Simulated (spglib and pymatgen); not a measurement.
Film: TiClO, Pmmn, origin choice 1 (No. 59), a = 3.2689 Å, b = 3.9745 Å, c = 8.2096 Å, α = β = γ = 90.00°.

Substrate: Si, Fd-3m, origin choice 1 (No. 227), a = b = c = 5.4437 Å, α = β = γ = 90.00°; face (111).

Q: Find a small coincidence cell for low-index faces of TiClO on Si (111), and its misfit.

A: One answer among several that fit: lattice matching after Zur and McGill, cells up to 250 Å², about 3 % in length and 1 % in angle, strain as put on the film; geometry alone, chemistry at the interface ignored.

```tsv
film face	film meshes	substrate meshes	area (Å²)	side 1 (Å)	side 2 (Å)	angle (°)	strain 1 (%)	strain 2 (%)
(100)	none	–	–	–	–	–	–	–
(010)	6	13	166.8	6.67	25.24	82.4	+2.0	+1.6
(001)	12	12	154.0	10.18	15.40	79.1	-1.0	-0.3
(110)	none	–	–	–	–	–	–	–
```

Si: Coordinates from mp-149 of the Materials Project (computed, not measured).

Coordinates from mp-22992 of the Materials Project (computed, not measured). By spglib and pymatgen, symprec 0.01 Å.
